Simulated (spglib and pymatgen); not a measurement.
Nd$_{5}$Co$_{21}$B$_{4}$ in P6/mmm

Space group P6/mmm (No. 191); a = b = 5.0869 Å, c = 17.6107 Å, α = β = 90.00°, γ = 120.00°

| atom | site | symmetry | x | y | z |
|---|---|---|---|---|---|
| Nd | 1b | 6/mmm | 0.0000 | 0.0000 | 0.5000 |
| Nd | 2e | 6mm | 0.0000 | 0.0000 | 0.1084 |
| Nd | 2e | 6mm | 0.0000 | 0.0000 | 0.3049 |
| Co | 2d | -6m2 | 0.3333 | 0.6667 | 0.5000 |
| Co | 4h | 3m. | 0.3333 | 0.6667 | 0.1110 |
| Co | 6i | 2mm | 0.5000 | 0.5000 | 0.2234 |
| Co | 6i | 2mm | 0.5000 | 0.5000 | 0.3876 |
| Co | 3f | mmm | 0.0000 | 0.5000 | 0.0000 |
| B | 4h | 3m. | 0.3333 | 0.6667 | 0.3055 |

All Co atoms are moved by 0.15 Å along [010], the rest is kept.

Give the symmetry of the changed crystal and its independent sites.

Orthorhombic, point group mm2 (order 4, from 24), Pearson symbol oS60. Geometry alone; nothing is said of energy. Sites in one of the equivalent settings:

Space group Amm2 (No. 38); a = 17.6107 Å, b = 8.8108 Å, c = 5.0869 Å, α = β = γ = 90.00°

| atom | site | symmetry | x | y | z |
|---|---|---|---|---|---|
| Nd | 2b | mm2 | 0.5000 | 0.5000 | 0.5000 |
| Nd | 4c | .m. | 0.1084 | 0.0000 | 0.0000 |
| Nd | 4c | .m. | 0.3049 | 0.0000 | 0.0000 |
| Co | 4e | m.. | 0.5000 | 0.3333 | 0.0295 |
| Co | 8f | 1 | 0.1110 | 0.3333 | 0.0295 |
| Co | 4c | .m. | 0.2234 | 0.0000 | 0.5295 |
| Co | 8f | 1 | 0.2234 | 0.2500 | 0.2795 |
| Co | 4c | .m. | 0.3876 | 0.0000 | 0.5295 |
| Co | 8f | 1 | 0.3876 | 0.2500 | 0.2795 |
| Co | 2a | mm2 | 0.0000 | 0.0000 | 0.5295 |
| Co | 4d | m.. | 0.0000 | 0.2500 | 0.2795 |
| B | 8f | 1 | 0.3055 | 0.3333 | 0.0000 |

Coordinates from mp-505807 of the Materials Project (computed, not measured). By spglib and pymatgen, symprec 0.01 Å.
